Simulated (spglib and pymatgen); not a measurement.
This cell was written in a non-standard basis with a shifted origin.

```cif
data_Cu2O16Tb2W4
_chemical_formula_sum 'Cu2 O16 Tb2 W4'
_space_group_name_H-M_alt 'P 1'
_space_group_IT_number 1
_cell_length_a 7.42405
_cell_length_b 10.15349
_cell_length_c 8.06861
_cell_angle_alpha 84.383
_cell_angle_beta 123.455
_cell_angle_gamma 53.085
loop_
_space_group_symop_operation_xyz
  'x, y, z'
loop_
_atom_site_label
_atom_site_type_symbol
_atom_site_fract_x
_atom_site_fract_y
_atom_site_fract_z
_atom_site_occupancy
Cu1 Cu 0.18114 0.42991 0.84570 1
Cu2 Cu 0.48254 0.88791 0.02210 1
O1 O 0.02534 0.18761 0.71120 1
O2 O 0.29414 0.77651 0.63120 1
O3 O 0.78074 0.02721 0.58520 1
O4 O 0.22054 0.33071 0.59190 1
O5 O 0.93604 0.97931 0.98580 1
O6 O 0.16494 0.64141 0.78030 1
O7 O 0.02454 0.44631 0.13210 1
O8 O 0.44314 0.98711 0.27590 1
O9 O 0.63834 0.13021 0.15660 1
O10 O 0.68444 0.60931 0.52910 1
O11 O 0.49874 0.67641 0.08750 1
O12 O 0.88294 0.29061 0.28260 1
O13 O 0.36954 0.54131 0.23660 1
O14 O 0.97924 0.70851 0.33870 1
O15 O 0.72764 0.33851 0.88200 1
O16 O 0.63914 0.87151 0.73570 1
Tb1 Tb 0.48254 0.33921 0.53910 1
Tb2 Tb 0.18114 0.97861 0.32870 1
W1 W 0.85224 0.41171 0.47420 1
W2 W 0.99914 0.80931 0.89490 1
W3 W 0.66454 0.50851 0.97290 1
W4 W 0.81144 0.90611 0.39360 1
```

Q: What is the symmetry of this crystal? Give space group, standard cell and sites.

A: Triclinic, point group -1, Pearson symbol aP24; the primitive cell holds 24 atoms. Sites, in one of the equivalent choices of origin:

Space group P-1 (No. 2); a = 7.119 Å, b = 7.360 Å, c = 7.424 Å, α = 113.85°, β = 116.02°, γ = 90.96°

| atom | site | symmetry | x | y | z |
|---|---|---|---|---|---|
| Tb | 2i | 1 | 0.1803 | 0.2855 | 0.4545 |
| Cu | 2i | 1 | 0.2710 | 0.6828 | 0.0625 |
| W | 2i | 1 | 0.2528 | 0.2931 | 0.0199 |
| W | 2i | 1 | 0.6504 | 0.1114 | 0.2937 |
| O | 2i | 1 | 0.4504 | 0.5456 | 0.2426 |
| O | 2i | 1 | 0.0287 | 0.3060 | 0.0838 |
| O | 2i | 1 | 0.1718 | 0.3298 | 0.7693 |
| O | 2i | 1 | 0.1796 | 0.6277 | 0.5523 |
| O | 2i | 1 | 0.3824 | 0.1851 | 0.2650 |
| O | 2i | 1 | 0.4825 | 0.8289 | 0.0133 |
| O | 2i | 1 | 0.7126 | 0.0144 | 0.4945 |
| O | 2i | 1 | 0.8683 | 0.0196 | 0.2024 |

The structure is the DFT-relaxed one (GGA, GGA+U or r2SCAN) of Materials Project entry mp-18538. (spglib and pymatgen; tolerance 0.01 Å.)
